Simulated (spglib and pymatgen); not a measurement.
An unreduced description of a crystal follows.

```yaml
crystal:
  lattice:
    - [0.00000, 0.00000, -4.12821]
    - [3.82694, 6.62845, 0.00000]
    - [3.82694, -6.62845, 4.12821]
  atoms:
    - { symbol: In, position: [0.69607, 0.00851, 0.98589] }
    - { symbol: In, position: [0.94075, 0.49787, 0.23057] }
    - { symbol: In, position: [0.45139, 0.25319, 0.74121] }
    - { symbol: La, position: [0.78254, 0.83966, 0.57236] }
    - { symbol: La, position: [0.19607, 0.66672, 0.98589] }
    - { symbol: La, position: [0.60960, 0.25319, 0.39942] }
    - { symbol: Rh, position: [0.02941, 0.91986, 0.31922] }
    - { symbol: Rh, position: [0.19607, 0.25319, 0.98589] }
    - { symbol: Rh, position: [0.36274, 0.58653, 0.65255] }
```

Task: Determine the space group and list the independent atoms.

Result: Hexagonal, point group -6m2, Pearson symbol hP9; the primitive cell holds 9 atoms. Sites, in one of the equivalent choices of origin:

Space group P-62m (No. 189); a = b = 7.6539 Å, c = 4.1282 Å, α = β = 90.00°, γ = 120.00°

| atom | site | symmetry | x | y | z |
|---|---|---|---|---|---|
| La | 3g | m2m | 0.4135 | 0.4135 | 0.5000 |
| In | 3f | m2m | 0.0000 | 0.2447 | 0.0000 |
| Rh | 1b | -62m | 0.0000 | 0.0000 | 0.5000 |
| Rh | 2c | -6.. | 0.3333 | 0.6667 | 0.0000 |

Coordinates from mp-568539 of the Materials Project (computed, not measured). (spglib and pymatgen; tolerance 0.01 Å.)
